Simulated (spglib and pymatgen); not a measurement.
Si4P4Ru: one structure

Space group P1 (No. 1); a = 4.9492 Å, b = 5.6461 Å, c = 6.1759 Å, α = 85.54°, β = 68.27°, γ = 70.68°

| atom | site | symmetry | x | y | z |
|---|---|---|---|---|---|
| Si | 1a | 1 | 0.6701 | 0.7752 | 0.2266 |
| Si | 1a | 1 | 0.2369 | 0.3438 | 0.4325 |
| Si | 1a | 1 | 0.3599 | 0.5944 | 0.8802 |
| Si | 1a | 1 | 0.8439 | 0.9722 | 0.6891 |
| P | 1a | 1 | 0.1605 | 0.0162 | 0.3193 |
| P | 1a | 1 | 0.6198 | 0.4115 | 0.1233 |
| P | 1a | 1 | 0.7674 | 0.6424 | 0.5634 |
| P | 1a | 1 | 0.3420 | 0.2279 | 0.7580 |
| Ru | 1a | 1 | 0.9993 | 0.9981 | 0.9992 |

Question: Which lines does a powder of this crystal give with neutron radiation (λ = 1.5401 Å)?

Answer: Simulated powder pattern, neutron, λ = 1.5401 Å (kinematic, ideal powder, no thermal factors, coherent scattering alone; the 30 strongest lines at most, above 1 %, up to 2θ = 90°):

```
2θ (°)  I/Imax (%)                hkl
------  ----------  -----------------
30.41           66              (102)
30.47           63           (1 -1 0)
30.49           65           (1 1 -1)
34.17           40              (121)
37.96           16              (021)
44.35           15              (220)
45.86           13              (113)
48.65           15              (130)
49.75           18              (213)
49.84           53           (0 -1 3)
49.99          100  (2 -1 2)+(-2 0 1)
51.40           13           (-1 2 1)
51.46           14              (030)
53.68           17              (123)
54.87           13              (223)
54.90           14              (031)
55.07           15              (230)
58.08           12              (321)
58.87           20              (322)
59.51           16           (-1 0 3)
59.60           19           (1 -2 3)
59.77           16              (301)
61.09           19              (023)
61.93           14           (1 -3 1)
61.96           14           (1 3 -2)
71.97           19     (242)+(0 -4 1)
81.43           12           (3 -1 4)
84.63           16              (315)
86.94           16           (-2 3 1)
88.34           16           (3 3 -2)
```

The structure is the DFT-relaxed one (GGA, GGA+U or r2SCAN) of Materials Project entry mp-14983. By spglib and pymatgen, symprec 0.01 Å.
